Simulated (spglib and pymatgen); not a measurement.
Space group P6₃ (No. 173); a = 10.288 Å, b = 10.288 Å, c = 7.413 Å, α = 90.00°, β = 90.00°, γ = 120.00°

| atom | site | symmetry | x | y | z |
|---|---|---|---|---|---|
| Na | 2b | 3.. | 0.3333 | 0.6667 | 0.0091 |
| V | 6c | 1 | 0.6233 | 0.0197 | 0.2512 |
| Pb | 6c | 1 | 0.2581 | 0.0052 | 0.2493 |
| Pb | 2b | 3.. | 0.3333 | 0.6667 | 0.4789 |
| O | 6c | 1 | 0.3435 | 0.2584 | 0.0647 |
| O | 6c | 1 | 0.3392 | 0.2563 | 0.4352 |
| O | 6c | 1 | 0.5099 | 0.1041 | 0.2514 |
| O | 6c | 1 | 0.3074 | 0.4833 | 0.2521 |

Question: List the spots of the zero-order Laue zone for the beam along [210].

Answer: one of each Friedel pair, out to 0.57 1/Å (kinematic intensities, thin crystal, no double diffraction; above 0.5 % of the strongest):

| hkl | g (1/Å) | d (Å) | I (%) |
|---|---|---|---|
| 1 -2 0 | 0.194 | 5.144 | 6.8 |
| 1 -2 1 | 0.237 | 4.226 | 1.8 |
| 1 -2 -1 | 0.237 | 4.226 | 1.8 |
| 002 | 0.270 | 3.706 | 82 |
| 1 -2 2 | 0.333 | 3.007 | 32 |
| 1 -2 -2 | 0.333 | 3.007 | 32 |
| 2 -4 1 | 0.412 | 2.430 | 0.6 |
| 2 -4 -1 | 0.412 | 2.430 | 0.6 |
| 1 -2 3 | 0.449 | 2.227 | 9.0 |
| 1 -2 -3 | 0.449 | 2.227 | 9.0 |
| 2 -4 2 | 0.473 | 2.113 | 24 |
| 2 -4 -2 | 0.473 | 2.113 | 24 |
| 004 | 0.540 | 1.853 | 100 |
| 1 -2 4 | 0.574 | 1.744 | 1.1 |
| 1 -2 -4 | 0.574 | 1.744 | 1.1 |

Coordinates from mp-1221016 of the Materials Project (computed, not measured). (spglib and pymatgen; tolerance 0.01 Å.)
